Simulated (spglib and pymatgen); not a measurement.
# CsK3 in I4/mmm

Space group I4/mmm (No. 139); a = b = 7.0243 Å, c = 14.1272 Å, α = β = γ = 90.00°

```
atom  site  symmetry       x       y       z
----  ----  --------  ------  ------  ------
K       4d      -4m2  0.0000  0.5000  0.2500
K       2b     4/mmm  0.0000  0.0000  0.5000
Cs      2a     4/mmm  0.0000  0.0000  0.0000
```

### Question
How many optical modes are there at Γ, of which symmetry, and which show in IR and Raman spectra?

### Answer
Point group 4/mmm, 4 atoms in the primitive cell, 12 modes. Γ = B1g + Eg + 3A2u + 3Eu. Acoustic: A2u + Eu. IR active: 2A2u + 2Eu. Raman active: B1g + Eg. Silent: none. (Labels as in phonopy's character tables, standard setting.)

Coordinates from mp-1183958 of the Materials Project (computed, not measured). By spglib and pymatgen, symprec 0.01 Å.
